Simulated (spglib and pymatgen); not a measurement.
Here is the system:

```xyz
16
Lattice="0.0000 6.8909 12.1898 2.8883 0.0000 12.1898 2.8883 6.8909 0.0000" Properties=species:S:1:pos:R:3 pbc="T T T"
K      2.8883     6.8909    20.0005
K      2.8883     6.8909     4.3791
K      1.4442     3.4454    10.4740
K      1.4442     3.4454     1.7158
Nb     0.0000     0.0000     0.0000
Nb     1.4442     3.4454     6.0949
Cu     4.3325    10.3363    18.2847
Cu     2.8883     6.8909    12.1898
Se     2.8614     4.8566     7.4828
Se     2.9152     8.9252     7.4828
Se     2.8614     8.9252    16.8968
Se     2.9152     4.8566    16.8968
Se     4.3594     5.4798    10.8019
Se     1.4172     8.3020    10.8019
Se     4.3594     8.3020    13.5777
Se     1.4172     5.4798    13.5777
```

Task: Reduce this cell to its standard setting and name the space group.

Result: Orthorhombic, point group mmm, Pearson symbol oF64; the primitive cell holds 16 atoms. Sites, in one of the equivalent choices of origin:

Space group Fddd, origin choice 1 (No. 70); a = 5.7766 Å, b = 13.7818 Å, c = 24.3796 Å, α = β = γ = 90.00°

```csv
atom,site,symmetry,x,y,z
K,16g,..2,0.0000,0.0000,0.1796
Nb,8a,222,0.0000,0.0000,0.0000
Cu,8b,222,0.5000,0.5000,0.5000
Se,32h,1,0.0047,0.1476,0.3069
```

The structure is the DFT-relaxed one (GGA, GGA+U or r2SCAN) of Materials Project entry mp-9003. Worked out with spglib and pymatgen to 0.01 Å.
